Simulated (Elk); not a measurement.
Input and output of a self-consistent single point for MgSe (Fm-3m, 2 atoms in the cell) (Elk).

Level of theory: Elk with PBE, all-electron FP-LAPW, Elk's shipped species files, APW+lo basis with extra local orbitals.

The change in words: lattice scaled by 0.98. Reference geometry:
```xyz
2
Lattice="0.0000 2.7300 2.7300 2.7300 0.0000 2.7300 2.7300 2.7300 0.0000" Properties=species:S:1:pos:R:3 pbc="T T T"
Mg     0.0000     0.0000     0.0000
Se     2.7300     2.7300     2.7300
```

Reference input (self-consistent single point, DFT, PBE, all-electron FP-LAPW, Elk's shipped species files, APW+lo basis with extra local orbitals): xctype = 20; rgkmax = 8; swidth = 0.000367493 Ha; ngridk = 8 8 8; gmaxvr = 16 1/bohr; nxlo = 2; lorbcnd = true; lmaxi = 3; maxscl = 100. This run's input differs from it in these lines:

```diff
@@ -28,5 +28,5 @@
 avec
-    0.0000000000    5.1589523202    5.1589523202
-    5.1589523202    0.0000000000    5.1589523202
-    5.1589523202    5.1589523202    0.0000000000
+    0.0000000000    5.0557732738    5.0557732738
+    5.0557732738    0.0000000000    5.0557732738
+    5.0557732738    5.0557732738    0.0000000000
```

Log, with long lists cut:

```
│ Self-consistent loop started │
│ Loop number : 1 │
 total energy                :     -2637.35668997
│ Loop number : 2 │
 total energy                :     -2637.27337114
RMS change in Kohn-Sham potential (target) :   0.5750684420     (  0.1000000000E-05)
Absolute change in total energy (target)   :   0.8331882201E-01 (  0.1000000000E-03)
│ Loop number : 3 │
 total energy                :     -2635.00456156
RMS change in Kohn-Sham potential (target) :   0.3631123740     (  0.1000000000E-05)
Absolute change in total energy (target)   :    2.289639292     (  0.1000000000E-03)
│ Loop number : 4 │
   [... lines left out ...]
Absolute change in total energy (target)   :   0.9480737722E-03 (  0.1000000000E-03)
│ Loop number : 13 │
 total energy                :     -2630.77457014
RMS change in Kohn-Sham potential (target) :   0.2437457080E-06 (  0.1000000000E-05)
Absolute change in total energy (target)   :   0.2595252063E-03 (  0.1000000000E-03)
│ Loop number : 14 │
 total energy                :     -2630.77456198
RMS change in Kohn-Sham potential (target) :   0.8337999901E-07 (  0.1000000000E-05)
Absolute change in total energy (target)   :   0.7304411838E-04 (  0.1000000000E-03)
Convergence targets achieved

│ Loop number : 15 │

Energies :
 Fermi                       :     0.196539734813
 total energy                :     -2630.77456045

Density of states at Fermi energy :   0.2721103315E-06
 (states/Hartree/unit cell)

Estimated indirect band gap :   0.6362418724E-01
 from k-point      1 to k-point     21
Estimated direct band gap   :   0.1054398054
 at k-point      1

Charges :
 core                        :    20.00000000
 valence                     :    26.00000000
 interstitial                :    2.859112908
 muffin-tins (core leakage)
  species :    1 (Mg)
   atom    1                 :    10.47893942     (  0.6661338148E-15)
  species :    2 (Se)
   atom    1                 :    32.66194767     (  0.5922255952E-04)
 total in muffin-tins        :    43.14088709
 total calculated charge     :    45.98326971
 total charge                :    46.00000000
 error                       :   0.1673028945E-01

│ Self-consistent loop stopped │
```

The run converged in 15 iterations. The count includes the last loop, which Elk runs after its targets are met. Against the reference run the free energy rises by 30.4 meV/atom and the gap on the mesh goes from 1.619 to 1.731 eV.

The starting cell has typed, rounded lattice constants, without a prior relaxation at this level. For this run, on top of that: lattice scaled by 0.98. Values depend on the basis (sphere radii, cutoffs, local orbitals), which need not be converged.
